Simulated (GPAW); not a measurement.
## A self-consistent single point of a (001) slab of Ti (cut from a parent of space group no. 194; 4 atoms in the cell) with GPAW

Method: PBE, GPAW PAW datasets PBE (gpaw-data 1.0.1) (plane waves; GPAW 25.7.0).

The input file:

```python
from ase import Atoms
from ase.units import GPa
from gpaw import GPAW

atoms = Atoms(['Ti', 'Ti', 'Ti', 'Ti'],
              cell=[[2.932207, 0.000000, 0.000000],
                    [-1.466104, 2.539366, 0.000000],
                    [0.000000, 0.000000, 16.961300]],
              scaled_positions=[[0.333333, 0.666667, 0.294789],
                                [0.666667, 0.333333, 0.431600],
                                [0.333333, 0.666667, 0.568406],
                                [0.666667, 0.333333, 0.705211]],
              pbc=True)

calc = GPAW(mode={'name': 'pw', 'ecut': 850},
            xc='PBE',
            kpts=(9, 9, 1),
            occupations={'name': 'methfessel-paxton', 'width': 0.272, 'order': 0},
            nbands=-10,
            convergence={'forces': 0.001},
            symmetry={'symmorphic': False, 'tolerance': 0.0005},
            maxiter=150)

atoms.calc = calc

energy = atoms.get_potential_energy()
print('Energy (eV):', round(energy, 6))
forces = atoms.get_forces()
print('Forces (eV/Ang):')
print(forces.round(5))
stress = atoms.get_stress()
print('Stress (GPa, Voigt):', (stress / GPa).round(4))
```

Output, abridged:

```
Input parameters:
  convergence: {forces: 0.001}
  kpts: [9 9 1]
  maxiter: 150
  mode: {ecut: 850,
         name: pw}
  nbands: -10
  occupations: {name: methfessel-paxton,
                order: 0,
                width: 0.272}
  symmetry: {symmorphic: False,
             tolerance: 0.0005}
  xc: PBE

species:
  Ti:
    name: Titanium
    Z: 22.0
    valence: 12
    core: 10
    charge: 0.0
    file: Ti.PBE.gz

    # Using partial waves for Ti as LCAO basis

Reference energy: -92896.057127  # eV

Spin-paired calculation

Convergence criteria:
 Maximum [total energy] change in last 3 cyles: 0.0005 eV / valence electron
 Maximum integral of absolute [dens]ity change: 0.0001 electrons / valence electron
 Maximum integral of absolute [eigenst]ate change: 4e-08 eV^2 / valence electron
 Maximum change in the atomic [forces] across last 2 cycles: 0.001 eV/Ang OR
Maximum error relative to the maximum force is below inf
 Maximum number of scf [iter]ations: 150

Symmetries present (total): 12
Symmetries with fractional translations: 0
81 k-points: 9 x 9 x 1 Monkhorst-Pack grid
12 k-points in the irreducible part of the Brillouin zone
       k-points in crystal coordinates                weights
   0:     0.00000000    0.00000000    0.00000000          1/81
   1:     0.11111111    0.00000000    0.00000000          6/81
   2:     0.22222222   -0.11111111    0.00000000          6/81
   [... 7 lines left out ...]
          ...
  11:     0.44444444    0.44444444    0.00000000          6/81

Wave functions: Plane wave expansion
  Cutoff energy: 850.000 eV
  Number of coefficients (min, max): 7023, 7143
  Pulay-stress correction: 0.000000 eV/Ang^3 (de/decut=0.000000)

Occupation numbers: Methfessel-Paxton:
  width: 0.2720  # eV
  order: 0

Eigensolver

Densities:
  Coarse grid: 20*20*120 grid
  Fine grid: 40*40*240 grid
  Total Charge: 0.000000

Density mixing:
  Method: separate
  Backend: pulay
  Linear mixing parameter: 0.05
  old densities: 5
  Damping of long wavelength oscillations: 50

Hamiltonian:
  XC and Coulomb potentials evaluated on a 40*40*240 grid
  External potential:
    NoExternalPotential

XC parameters: PBE with 2 nearest neighbor stencil

Number of atoms: 4
Number of atomic orbitals: 52
Number of bands in calculation: 34
Number of valence electrons: 48
Bands to converge: occupied

Density initialized from atomic densities
  34 bands from LCAO basis set

Atomic positions and initial magnetic moments

Positions:
   0 Ti    -0.000002    1.692912    5.000005    ( 0.0000,  0.0000,  0.0000)
   1 Ti     1.466105    0.846454    7.320497    ( 0.0000,  0.0000,  0.0000)
   2 Ti    -0.000002    1.692912    9.640905    ( 0.0000,  0.0000,  0.0000)
   3 Ti     1.466105    0.846454   11.961295    ( 0.0000,  0.0000,  0.0000)

Unit cell:
           periodic     x           y           z      points  spacing
  1. axis:    yes    2.932207    0.000000    0.000000    20     0.1270
  2. axis:    yes   -1.466104    2.539366    0.000000    20     0.1270
  3. axis:    yes    0.000000    0.000000   16.961300   120     0.1413

  Lengths:   2.932207   2.932207  16.961300
  Angles:   90.000000  90.000000 120.000006

Effective grid spacing dv^(1/3) = 0.1381

     iter     time        total  log10-change:
                         energy   eigst   dens  force
iter:   1 --:--:--   -27.352319
iter:   2 --:--:--   -27.136813   -0.38  -1.12
iter:   3 --:--:--   -25.818997   -1.63  -1.15
iter:   4 --:--:--   -25.631472   -2.00  -1.29
iter:   5 --:--:--   -24.947166   -0.78  -1.33
iter:   6 --:--:--   -24.927774   -1.06  -1.62
iter:   7 --:--:--   -24.945034c  -1.35  -1.84
iter:   8 --:--:--   -24.949611c  -2.14  -2.08
iter:   9 --:--:--   -24.959243c  -1.16  -2.12
iter:  10 --:--:--   -24.917212   -2.61  -2.05
iter:  11 --:--:--   -24.904292   -2.51  -2.39
iter:  12 --:--:--   -24.903844c  -2.91  -2.67
iter:  13 --:--:--   -24.904777c  -3.00  -2.86
iter:  14 --:--:--   -24.904075c  -3.60  -2.81
iter:  15 --:--:--   -24.903462c  -4.06  -2.98
iter:  16 --:--:--   -24.903394c  -4.62  -3.35
iter:  17 --:--:--   -24.903469c  -3.96  -3.38
   [... 2 lines left out ...]
iter:  20 --:--:--   -24.903463c  -5.18  -3.61
iter:  21 --:--:--   -24.903496c  -5.56  -3.55
iter:  22 --:--:--   -24.903562c  -4.80  -3.70
iter:  23 --:--:--   -24.903546c  -5.67  -3.77
iter:  24 --:--:--   -24.903496c  -5.54  -3.85
iter:  25 --:--:--   -24.903490c  -6.11  -4.14c
iter:  26 --:--:--   -24.903489c  -6.79  -4.57c
iter:  27 --:--:--   -24.903487c  -6.90  -4.57c
iter:  28 --:--:--   -24.903489c  -7.23  -4.59c
iter:  29 --:--:--   -24.903494c  -7.16  -4.62c
iter:  30 --:--:--   -24.903481c  -6.84  -4.73c
iter:  31 --:--:--   -24.903483c  -7.53c -4.72c
iter:  32 --:--:--   -24.903483c  -8.05c -4.91c -3.63c

Converged after 32 iterations.

Dipole moment: (0.000000, -0.000000, 0.000648) |e|*Ang

Energy contributions relative to reference atoms: (reference = -92896.057127)

Kinetic:        +17.711654
Potential:      -17.613162
External:        +0.000000
XC:             -24.906242
Entropy (-ST):   -0.303169
Local:           +0.055851
SIC:             +0.000000
--------------------------
Free energy:    -25.055068
Extrapolated:   -24.903483

Showing only first 2 kpts
 Kpt  Band  Eigenvalues  Occupancy
  0    22      3.24087    0.07585
  0    23      3.48292    0.00242
  0    24      3.61599    0.00019
  0    25      3.61599    0.00019

  1    22      3.06800    0.38078
  1    23      3.16148    0.17304
  1    24      3.31725    0.02983
  1    25      3.41500    0.00735

Fermi level: 2.89942

No gap
No difference between direct/indirect transitions
Energy (eV): -24.903483

Forces in eV/Ang:
  0 Ti    0.00000   -0.00000    0.39602
  1 Ti    0.00000   -0.00000   -0.61811
  2 Ti   -0.00000    0.00000    0.61811
  3 Ti   -0.00000    0.00000   -0.39602

Stress tensor:
     0.009546     0.000000     0.000000
     0.000000     0.009546     0.000000
     0.000000     0.000000     0.011257
Stress (GPa, Voigt): [1.5294 1.5294 1.8035 0.     0.     0.    ]
```

The run converged in 32 iterations. GPAW prints stress with tension positive.

The starting cell comes from a database of computed structures (which also holds hypothetical and non-ambient phases and stackings), without a prior relaxation at this level. The slab is cut from that crystal, and its faces are unrelaxed. Its lattice was rescaled in the plane by a random factor within 2.5 % of one. Spin polarisation is off.

Cost on one core of a shared machine: roughly 2 min.
